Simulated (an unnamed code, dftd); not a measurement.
System: SiClF3, charge 0, singlet. SiClF3 (chloro(trifluoro)silane, SMILES F[Si](F)(F)Cl).
B3LYP-D3(BJ)/def2-TZVP minimum from the unnamed code:
```xyz
5

F     -0.8784     1.4362    -0.3376
Si    -0.3311     0.0118     0.0395
F     -1.0319    -1.0516    -0.8819
F     -0.7165    -0.2912     1.5330
Cl     1.6633    -0.0592    -0.1985
```
Charge 0, spin multiplicity 1.

Property: atomisation energy (electronic, to ground-state atoms), in kcal/mol. Radicals and triplets start from unrestricted determinants; spin-orbit coupling is neglected. Correlated methods leave the cores frozen. Rows without X2C or -DK are non-relativistic. CBS(X,Y): correlation extrapolated as X^-3, Hartree-Fock from the larger set (Q,5: extrapolated as (X+1)exp(-9√X)). A bracket is a step between two methods taken in the basis named. The functionals are non-relativistic, so their misses hold any scalar relativity. Double hybrids freeze cores in their MP2 part. 'core' is core correlation in cc-pwCVTZ (1s frozen past Ne), 'X2C' scalar relativity in cc-pVTZ-DK, both at CCSD(T).

| level | program | atomisation energy (kcal/mol) | difference against the last row |
|---|---|---|---|
| HF/cc-pV(D+d)Z | unnamed code | 355.8 | -173.4 |
| HF/cc-pV(T+d)Z | unnamed code | 390.2 | -139.0 |
| PBE-D4/def2-TZVPD | unnamed code + dftd4 | 526.2 | -3.0 |
| B2GP-PLYP-D4/def2-TZVPD | unnamed code + dftd4 | 517.3 | -11.9 |
| MP2/cc-pV(5+d)Z | unnamed code | 554.8 | 25.6 |
| MP2/CBS(cc-pV(Q+d)Z,cc-pV(5+d)Z) | unnamed code | 559.0 | 29.8 |
| CCSD(T)/cc-pV(D+d)Z | unnamed code | 456.2 | -73.0 |
| CCSDT(Q)/cc-pV(D+d)Z | unnamed code | 456.9 | -72.3 |
| CCSD(T)/CBS(cc-pV(Q+d)Z,cc-pV(5+d)Z) + [CCSDT(Q) - CCSD(T)]/cc-pV(D+d)Z + core + X2C | unnamed code | 529.2 | 0.0 |
